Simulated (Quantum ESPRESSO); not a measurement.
## BeTe: field gradients at the nuclei

```xyz
4
Lattice="3.9966 0.0000 0.0000 -1.9983 3.4612 0.0000 0.0000 0.0000 6.5868" Properties=species:S:1:pos:R:3 pbc="T T T"
Be     1.9983     1.1537     3.2962
Be     0.0000     2.3075     0.0028
Te     1.9983     1.1537     5.7606
Te     0.0000     2.3075     2.4672
```
Geometry: a computed entry of the Materials Project; it was not checked against measured cells. It is BeTe in P6₃mc; whether this form has been observed was not checked. Stability against distortions was not tested.

Convention: |Vzz| is the largest principal value, η_Q = (Vxx − Vyy)/Vzz, |C_Q| = |eQVzz/h|. Cores are frozen. Te had no test against all-electron runs. Spin–orbit coupling is left out, a limit on Te.

Quadrupole moments taken as inputs (sizes, barn, from the tables of PySCF and pymatgen): ⁹Be 0.0529.

**Question.** What do the calculations give at each independent site (field gradients by a PBE PAW density (pw.x of a modified build of Quantum ESPRESSO, JTH datasets) with the all-electron reconstruction of Petrilli and co-workers, 20 Ha, k-mesh 7×7×4 through Γ)?

**Answer.** 
```tsv
site	site symmetry	Vzz (10²¹ V/m²)	η_Q	∣C_Q∣ (MHz)
Be (atoms 1, 2)	3m	under 0.2	–	under 0.25 (⁹Be)
Te (atoms 3, 4)	3m	1.44	0.00	–
```
